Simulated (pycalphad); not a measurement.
Source of the numbers: pycalphad with the COST 507 light-alloy database (1999); pressure 1 atm. These are 1990s assessments: newer ones move some temperatures and phases. Diffusion is slow at the low end, where real alloys seldom reach equilibrium.

Molar enthalpy of Zr-88.6V (at.%) in equilibrium (SER reference):

| T (K) | H (kJ/mol) | phases |
|---|---|---|
| 2400 | 91.48 | liquid |
| 2280 | 85.86 | liquid |
| 2160 | 80.24 | liquid |
| 2120 | 78.41 | liquid |
| 2080 | 76.60 | liquid |
| 2040 | 73.65 | liquid + bcc |
| 1920 | 58.41 | bcc + liquid |
| 1800 | 51.15 | bcc + liquid |
| 1680 | 45.76 | bcc + liquid |
| 1560 | 41.03 | bcc + liquid |
| 1520 | 37.06 | bcc + V2ZR |
| 1480 | 35.54 | bcc + V2ZR |
| 1440 | 34.05 | bcc + V2ZR |
| 1320 | 29.73 | bcc + V2ZR |
| 1200 | 25.62 | bcc + V2ZR |
| 1080 | 21.70 | bcc + V2ZR |
| 960 | 17.95 | bcc + V2ZR |
| 840 | 14.35 | bcc + V2ZR |
| 720 | 10.88 | bcc + V2ZR |
| 600 | 7.52 | bcc + V2ZR |

Cooling from 2080 K to 1520 K, across the freezing range, releases 39.5 kJ/mol, or 712 J/g. The slope is 45 J/(mol K) in the liquid and 38 J/(mol K) just below the solidus, where it includes any heat of precipitation. Liquidus 2046 K, solidus 1553 K. Changes were sought between steps of 40 K, so a narrower field can be missed.

Database names, with the compositions (at.%) that they take in these runs: V2ZR: V 67 Zr 33.
